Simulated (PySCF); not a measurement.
Gas-phase reaction: GeF4 + 2 H = GeH2F2 + F2

Computed with PySCF and rigid-rotor harmonic-oscillator thermochemistry at 1 bar. † marks an energy on the PBE0/def2-TZVP geometry and frequencies; other levels use their own. CCSD(T) freezes the core. Open shells (unrestricted): H (multiplicity 2); the rest are closed-shell singlets. Ge: all electrons, no relativistic terms. GeH2F2: computed as isolated molecules; such fragments, hydroxides, amides, oligomers or adducts are transient or little studied in the gas. CCSD(T) isn't extrapolated to the basis-set limit; its ΔH°(298 K) is 205.2 kJ in def2-SVP and 209.7 kJ in def2-TZVPP. The harmonic model lacks anharmonicity and excited electronic states, which grow with temperature; levels with a mode under 35 cm⁻¹ are left out.

ΔH° and ΔS° at 298 K: CCSD(T)/def2-SVP† 205 kJ, -53 J/K; PBE/def2-SVP 170 kJ, -55 J/K; r2SCAN/def2-TZVP† 207 kJ, -53 J/K.

With the heat capacities included, give log10 K (1 bar) at 500, 600, 1200, 2000, 2500 K from CCSD(T)/def2-SVP†, PBE/def2-SVP, r2SCAN/def2-TZVP†.


```json
[
 {"T (K)": "500", "CCSD(T)/def2-SVP†": "-24.4", "PBE/def2-SVP": "-20.8", "r2SCAN/def2-TZVP†": "-24.6"},
 {"T (K)": "600", "CCSD(T)/def2-SVP†": "-21.0", "PBE/def2-SVP": "-17.9", "r2SCAN/def2-TZVP†": "-21.1"},
 {"T (K)": "1200", "CCSD(T)/def2-SVP†": "-12.6", "PBE/def2-SVP": "-11.1", "r2SCAN/def2-TZVP†": "-12.7"},
 {"T (K)": "2000", "CCSD(T)/def2-SVP†": "-9.4", "PBE/def2-SVP": "-8.5", "r2SCAN/def2-TZVP†": "-9.5"},
 {"T (K)": "2500", "CCSD(T)/def2-SVP†": "-8.5", "PBE/def2-SVP": "-7.8", "r2SCAN/def2-TZVP†": "-8.5"}
]
```
